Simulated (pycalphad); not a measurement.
All values are pycalphad results on the COST 507 light-alloy database (1999) (1 atm), not direct measurements. The database dates from 1999; later assessments differ in places, in temperatures and in the compounds included. Phase fractions are per mole of atoms.

### Question
Give the equilibrium state of Al-4.13Li-7.58Cu (at.%) at 880 K.

### Answer
liquid, fraction 0.904, with 4.3 Li, 8.3 Cu at.%; fcc, fraction 0.096, with 2.7 Li, 0.71 Cu at.%.

### Question
Give the equilibrium state of Al-4.13Li-7.58Cu (at.%) at 800 K.

### Answer
fcc, fraction 0.815, with 3.3 Li, 2.0 Cu at.%; ALCULI_TB, fraction 0.185, with 8.0 Li, 32.0 Cu at.%.

Database names, with the compositions (at.%) that they take in these runs: ALCULI_TB: Al 60 Cu 32 Li 8.
